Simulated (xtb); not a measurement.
Input for xtb: GFN2-xTB on C2H6GeO (SMILES C=[CH][GeH2][OH]), a point of a torsion scan.

```
$ xtb mol.xyz --gfn 2 --opt vtight --chrg 0 --uhf 0 --input xcontrol
10

C      1.65811395    -0.36714280     0.01721791
C      0.70134495     0.43186587    -0.44813974
Ge    -1.02766817     0.46551747     0.37934313
O     -0.85917750     0.95954927     2.09604577
H      1.43746775    -1.00228370     0.87931754
H      2.62946609    -0.38010172    -0.45470280
H      0.89797261     1.07106179    -1.30296599
H     -1.66253736    -0.93358623     0.33680030
H     -2.00629640     1.43417138    -0.32888564
H      0.01219602     0.61929484     2.45362794
$constrain
  force constant=1.0
  dihedral: 1,2,3,4,60.0
$end
```

It printed:

```
[...]
           -------------------------------------------------
          |                Calculation Setup                |
           -------------------------------------------------



           -------------------------------------------------
          |                 G F N 2 - x T B                 |
           -------------------------------------------------

        Reference                      10.1021/acs.jctc.8b01176
      * Hamiltonian:
        H0-scaling (s, p, d)           1.850000    2.230000    2.230000
        zeta-weighting                 0.500000
      * Dispersion:
        s8                             2.700000
        a1                             0.520000
        a2                             5.000000
        s9                             5.000000
      * Repulsion:
        kExp                           1.500000    1.000000
        rExp                           1.000000
      * Coulomb:
        alpha                          2.000000
        third order                    shell-resolved
        anisotropic                    true
        a3                             3.000000
        a5                             4.000000
        cn-shift                       1.200000
        cn-exp                         4.000000
        max-rad                        5.000000


          ...................................................
          :                      SETUP                      :
          :.................................................:
          :  # basis functions                  28          :
          :  # atomic orbitals                  27          :
          :  # shells                           15          :
          :  # electrons                        24          :
          :  max. iterations                   250          :
          :  Hamiltonian                  GFN2-xTB          :
          :  restarted?                      false          :
          :  GBSA solvation                  false          :
          :  PC potential                    false          :
          :  electronic temp.          300.0000000     K    :
          :  accuracy                    1.0000000          :
          :  -> integral cutoff          0.2500000E+02      :
          :  -> integral neglect         0.1000000E-07      :
          :  -> SCF convergence          0.1000000E-05 Eh   :
          :  -> wf. convergence          0.1000000E-03 e    :
          :  Broyden damping             0.4000000          :
          :  net charge                          0          :
          :  unpaired electrons                  0          :
          ...................................................

 iter      E             dE          RMSdq      gap      omega  full diag
   1    -13.2084925 -0.132085E+02  0.561E+00    4.60       0.0  T
   2    -13.2120113 -0.351877E-02  0.824E+00    3.94       1.0  T
   3    -13.4103693 -0.198358E+00  0.449E+00    4.49       1.0  T
   4    -13.3983510  0.120183E-01  0.272E+00    4.48       1.0  T
   5    -13.4295584 -0.312073E-01  0.263E-01    4.64       1.0  T
   6    -13.4295468  0.115117E-04  0.198E-01    4.64       1.0  T
   7    -13.4295720 -0.251340E-04  0.649E-02    4.63       1.0  T
   8    -13.4295829 -0.109233E-04  0.367E-02    4.62       1.0  T
   9    -13.4295876 -0.472290E-05  0.715E-03    4.63       4.4  T
  10    -13.4295876 -0.204835E-07  0.259E-03    4.63      12.2  T
  11    -13.4295877 -0.128318E-07  0.403E-04    4.63      78.4  T
  12    -13.4295877 -0.401794E-10  0.666E-05    4.63     474.6  T

   *** convergence criteria satisfied after 12 iterations ***

         #    Occupation            Energy/Eh            Energy/eV
      -------------------------------------------------------------
         1        2.0000           -0.6778775             -18.4460
       ...           ...                  ...                  ...
         6        2.0000           -0.5085237             -13.8376
         7        2.0000           -0.4770026             -12.9799
         8        2.0000           -0.4726746             -12.8621
         9        2.0000           -0.4644106             -12.6373
        10        2.0000           -0.4330459             -11.7838
        11        2.0000           -0.4222281             -11.4894
        12        2.0000           -0.4123292             -11.2200 (HOMO)
        13                         -0.2422572              -6.5922 (LUMO)
        14                         -0.0993654              -2.7039
        15                         -0.0891384              -2.4256
        16                         -0.0718228              -1.9544
        17                         -0.0540638              -1.4712
       ...                                ...                  ...
        27                          1.0902430              29.6670
      -------------------------------------------------------------
                  HL-Gap            0.1700719 Eh            4.6279 eV
             Fermi-
[...]
in,  0.001 sec ( 50.352%)
 printout                       ...        0 min,  0.000 sec (  2.288%)

         :::::::::::::::::::::::::::::::::::::::::::::::::::::
         ::                     SUMMARY                     ::
         :::::::::::::::::::::::::::::::::::::::::::::::::::::
         :: total energy             -13.301789016266 Eh    ::
         :: gradient norm              0.000040937804 Eh/a0 ::
         :: HOMO-LUMO gap              4.705714326151 eV    ::
         ::.................................................::
         :: SCC energy               -13.448641238525 Eh    ::
         :: -> isotropic ES            0.021561628022 Eh    ::
         :: -> anisotropic ES          0.001424694054 Eh    ::
         :: -> anisotropic XC          0.006230217845 Eh    ::
         :: -> dispersion             -0.004975687073 Eh    ::
         :: repulsion energy           0.146851906156 Eh    ::
         :: add. restraining           0.000000316103 Eh    ::
         :: total charge               0.000000000000 e     ::
         :::::::::::::::::::::::::::::::::::::::::::::::::::::

           -------------------------------------------------
          |                Property Printout                |
           -------------------------------------------------

    * Orbital Energies and Occupations

         #    Occupation            Energy/Eh            Energy/eV
      -------------------------------------------------------------
         1        2.0000           -0.6813775             -18.5412
         2        2.0000           -0.6346133             -17.2687
         3        2.0000           -0.6137266             -16.7003
         4        2.0000           -0.5539257             -15.0731
         5        2.0000           -0.5404510             -14.7064
         6        2.0000           -0.5046132             -13.7312
         7        2.0000           -0.4771963             -12.9852
         8        2.0000           -0.4730703             -12.8729
         9        2.0000           -0.4620373             -12.5727
        10        2.0000           -0.4315470             -11.7430
        11        2.0000           -0.4219635             -11.4822
        12        2.0000           -0.4073450             -11.0844 (HOMO)
        13                         -0.2344132              -6.3787 (LUMO)
        14                         -0.1014197              -2.7598
        15                         -0.0955117              -2.5990
        16                         -0.0568052              -1.5457
        17                         -0.0292263              -0.7953
        18                          0.0710663               1.9338
        19                          0.1163413               3.1658
        20                          0.1737761               4.7287
        21                          0.1793217               4.8796
        22                          0.1929164               5.2495
        23                          0.3734797              10.1629
       ...                                ...                  ...
        27                          1.1241883              30.5907
      -------------------------------------------------------------
                  HL-Gap            0.1729318 Eh            4.7057 eV
             Fermi-level           -0.3208791 Eh           -8.7316 eV

     #   Z          covCN         q      C6AA      α(0)
     1   6 C        2.853    -0.071    29.771     8.943
     2   6 C        2.794    -0.079    29.951     8.965
     3  32 Ge       3.567     0.214   168.431    23.353
     4   8 O        1.587    -0.457    22.037     6.335
     5   1 H        0.926     0.040     2.442     2.444
     6   1 H        0.926     0.041     2.441     2.443
     7   1 H        0.925     0.042     2.419     2.432
     8   1 H        0.935    -0.026     3.558     2.949
     9   1 H        0.938    -0.009     3.217     2.804
    10   1 H        0.810     0.306     0.703     1.317

 Mol. C6AA /au·bohr⁶  :       1415.649770
 Mol. C8AA /au·bohr⁸  :      55390.547639
 Mol. α(0) /au        :         61.985029


Wiberg/Mayer (AO) data.
largest (>0.10) Wiberg bond orders for each atom

 ---------------------------------------------------------------------------
     #   Z sym  total        # sym  WBO       # sym  WBO       # sym  WBO
 ---------------------------------------------------------------------------
     1   6 C    3.993 --     2 C    1.990     6 H    0.971     5 H    0.971
     2   6 C    3.980 --     1 C    1.990     7 H    0.962     3 Ge   0.853
     3  32 Ge   3.787 --     4 O    1.186     2 C    0.853     9 H    0.832
                             8 H    0.816
     4   8 O    2.202 --     3 Ge   1.186    10 H    0.880
     5   1 H    0.998 --     1 C    0.971
     6   1 H    0.998 --     1 C    0.971
     7   1 H    0.998 --     2 C    0.962
     8   1 H    0.999 --     3 Ge   0.816
     9   1 H    1.000 --     3 Ge   0.832
    10   1 H    0.907 --     4 O    0.880
 ---------------------------------------------------------------------------

Topologies differ in total number of bonds
Writing topology from bond orders to xtbtopo.mol

molecular dipole:
                 x           y           z       tot (Debye)
 q only:        0.395      -0.363      -0.136
   full:        0.699      -0.443      -0.107       2.121
molecular quadrupole (traceless):
                xx          xy          yy          xz          yz          zz
 q only:       -0.143       1.126      -1.424       2.968      -2.634       1.567
  q+dip:       -0.130       1.070      -1.431       3.257      -4.607       1.561
   full:       -0.417       1.386      -1.832       3.540      -4.056       2.249

           -------------------------------------------------
          |                Geometry Summary                 |
           -------------------------------------------------

      molecular mass/u    :      118.6960714
   center of mass at/Å    :       -0.5023866       0.4222641       0.4634644
  moments of inertia/u·Å² :        0.5387570E+02   0.1581208E+03   0.1944452E+03
rotational constants/cm⁻¹ :        0.3128986E+00   0.1066124E+00   0.8669605E-01

 * 8 selected distances

     #   Z          #   Z                                           value/Å
     1   6 C        2   6 C                                       1.3224659
     3  32 Ge       4   8 O                                       1.7456640 (max)
     1   6 C        5   1 H                                       1.0805611
     1   6 C        6   1 H                                       1.0801265
     2   6 C        7   1 H                                       1.0815451
     3  32 Ge       8   1 H                                       1.5137997
     3  32 Ge       9   1 H                                       1.4976770
Note: The following floating-point exceptions are signalling: IEEE_UNDERFLOW_FLAG IEEE_DENORMAL
normal termination of xtb
     4   8 O       10   1 H                                       0.9545097 (min)

 * 5 distinct bonds (by element types)

   Z      Z             #   av. dist./Å        max./Å        min./Å
   1 H    6 C           3     1.0807442     1.0815451     1.0801265
   6 C    6 C           1     1.3224659     1.3224659     1.3224659
   1 H    8 O           1     0.9545097     0.9545097     0.9545097
   1 H   32 Ge          2     1.5057383     1.5137997     1.4976770
   8 O   32 Ge          1     1.7456640     1.7456640     1.7456640


optimized geometry written to: xtbopt.xyz


           -------------------------------------------------
          | TOTAL ENERGY              -13.301789016266 Eh   |
          | GRADIENT NORM               0.000040937804 Eh/α |
          | HOMO-LUMO GAP               4.705714326151 eV   |
           -------------------------------------------------

------------------------------------------------------------------------
------------------------------------------------------------------------
 total:
 SCF:
 ANC optimizer:
```

The run finished.

Warnings raised: the energy holds the restraint's term.

Cost: around 0.09 core-seconds (rough).
